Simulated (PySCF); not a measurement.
Gas-phase reaction: 3 Al(CH3)3 + H → 3 AlH(CH3)2 + C3H7 (n-propyl)

Computed with PySCF and rigid-rotor harmonic-oscillator thermochemistry at 1 bar. † marks an energy on the PBE0/def2-TZVP geometry and frequencies; other levels use their own. MP2 freezes the core. Open shells (unrestricted): H (multiplicity 2), C3H7 (n-propyl) (multiplicity 2); the rest are closed-shell singlets. No R ln 2 is added for the mirror-image form of C3H7 (n-propyl). Methyl groups turn as free rotors in Al(CH3)3, AlH(CH3)2. AlH(CH3)2: computed as isolated molecules; such fragments, hydroxides, amides, oligomers or adducts are transient or little studied in the gas. MP2 isn't extrapolated to the basis-set limit; its ΔH°(298 K) is 69.4 kJ in def2-SVP and 95.9 kJ in def2-TZVPP. The harmonic model lacks anharmonicity and excited electronic states, which grow with temperature; levels with a mode under 35 cm⁻¹ are left out. Internal rotation in C3H7 (n-propyl) is treated as a harmonic vibration of one conformer, which makes the entropy rough.

| level | ΔE electronic, kJ | ΔH°(298 K), kJ | ΔS°(298 K), J/K | ΔG°(1000 K), kJ |
|---|---|---|---|---|
| HF/def2-TZVP† | 19 | 21 | 62 | -36 |
| MP2/def2-SVP† | 68 | 69 | 62 | 13 |
| MP2/def2-TZVPP† | 94 | 96 | 62 | 40 |
| PBE/def2-SVP | 61 | 62 | 61 | 8 |
| PBE0/def2-SVP† | 57 | 58 | 62 | 2 |
| PBE0/def2-TZVP | 65 | 67 | 62 | 11 |
| r2SCAN/def2-TZVP† | 62 | 63 | 62 | 7 |
| LDA/def2-TZVP† | 84 | 86 | 62 | 30 |
| ωB97X-V/def2-TZVP† | 63 | 64 | 62 | 8 |
ΔH° is lowest at HF/def2-TZVP† and highest at MP2/def2-TZVPP†. No reference value is set beside these.
